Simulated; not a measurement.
DFT, PBE, plane waves, the program's default PAW files, spin-polarised: MnF2, atoms displaced (from the phase in space group 136, mp-560902) (F4Mn2), 6 atoms, spin-polarised from a ferromagnetic start (5 μB on Mn). Basis and mesh were picked for this test and aren't claimed converged.

```yaml
cell: 4.87, 4.87, 3.31 Å; 90, 90, 90°
distance_to_the_nearest_atom: 2.08 to 2.09 Å
task: md
k mesh: 4×4×4
hamiltonian.xc: pbe
kind_of_files: paw
scf.occupations.method: fermi_dirac
scf.occupations.width: 0.05 eV
output.forces: true
magnetization.spin_polarized: true
md.timestep: 1 fs
md.n_steps: 12
md.ensemble: nve
md.temperature: 600 K
md.initial_velocities: maxwell_boltzmann
md.seed: 7
binding of workers (--pin): off
k-point pools (--kpoint-pools): 1
memory maximum (--max-ram): 8GiB
accuracy: medium (default)
basis.precision: auto (default)
basis.xc_grid: 2 (default)
scf.mixing.preconditioner: auto (default)
scf.convergence.dr2_threshold: 6e-09 (default)
scf.lower_state_search: light (default)
k-points after symmetry (for each spin): 36
bands_at_the_start: 41
electrons: 58
plane waves at Γ: 1519
cutoff (eV): 420
FFT grid: 36×36×24
symmetry_operations: 1
```

One run each.

All on 4 threads. Base settings, kept where nothing else is said: scf.eigensolver.kind = auto (default), scf.mixing.algorithm = auto (default) (md.density_extrapolation not set). The settings tried:
- scf.eigensolver.kind = davidson
- scf.mixing.algorithm = anderson
- md.density_extrapolation = transplant
- md.density_extrapolation = none
- scf.mixing.algorithm = broyden
- md.density_extrapolation = second_order
- the base settings

Q: Name the extremes by SCF iterations (all cycles of the run, searches included): fewest, most, and any that don't converge.

A: Fewest SCF iterations (all cycles of the run, searches included): md.density_extrapolation = second_order (63). Most among those that reach the base run's result: md.density_extrapolation = none (141). All converged.

```csv
setting,"SCF iterations (all cycles of the run, searches included)",applications of H to a band,end
md.density_extrapolation = second_order,63,469860,converged
the base settings,86,551601,converged
scf.eigensolver.kind = davidson,88,783621,converged
md.density_extrapolation = transplant,93,604273,converged
scf.mixing.algorithm = broyden,97,581186,converged
scf.mixing.algorithm = anderson,98,592401,converged
md.density_extrapolation = none,141,807950,converged
```

An iteration's cost differs between solvers, so these counts don't give the time.

Keys are those of the program.
